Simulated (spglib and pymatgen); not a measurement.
## Gd$_{2}$Ni$_{17}$ in P6₃/mmc

```cif
data_Gd4Ni34
_chemical_formula_sum 'Gd4 Ni34'
_space_group_name_H-M_alt 'P63/mmc'
_space_group_IT_number 194
_space_group_name_Hall '-P 6c 2c'
_cell_length_a 8.29000
_cell_length_b 8.29000
_cell_length_c 8.01101
_cell_angle_alpha 90.000
_cell_angle_beta 90.000
_cell_angle_gamma 120.000
loop_
_atom_site_label
_atom_site_type_symbol
_atom_site_symmetry_multiplicity
_atom_site_Wyckoff_symbol
_atom_site_fract_x
_atom_site_fract_y
_atom_site_fract_z
_atom_site_occupancy
Gd1 Gd 2 b 0.00000 0.00000 0.25000 1
Gd2 Gd 2 d 0.66667 0.33333 0.25000 1
Ni1 Ni 12 j 0.04389 0.37185 0.25000 1
Ni2 Ni 12 k 0.33173 0.16587 0.02052 1
Ni3 Ni 6 g 0.50000 0.50000 0.50000 1
Ni4 Ni 4 f 0.33333 0.66667 0.10228 1
```

Task: How many optical modes are there at Γ, of which symmetry, and which show in IR and Raman spectra?

Result: Point group 6/mmm, 38 atoms in the primitive cell, 114 modes. Γ = 5A1g + 3A2g + 6B1g + 2B2g + 6E1g + 10E2g + 3A1u + 8A2u + 4B1u + 7B2u + 13E1u + 9E2u. Acoustic: A2u + E1u. IR active: 7A2u + 12E1u. Raman active: 5A1g + 6E1g + 10E2g. Silent: 3A2g + 6B1g + 2B2g + 3A1u + 4B1u + 7B2u + 9E2u. (Labels as in phonopy's character tables, standard setting.)

Coordinates from mp-580102 of the Materials Project (computed, not measured). Analysis: spglib and pymatgen, 0.01 Å.
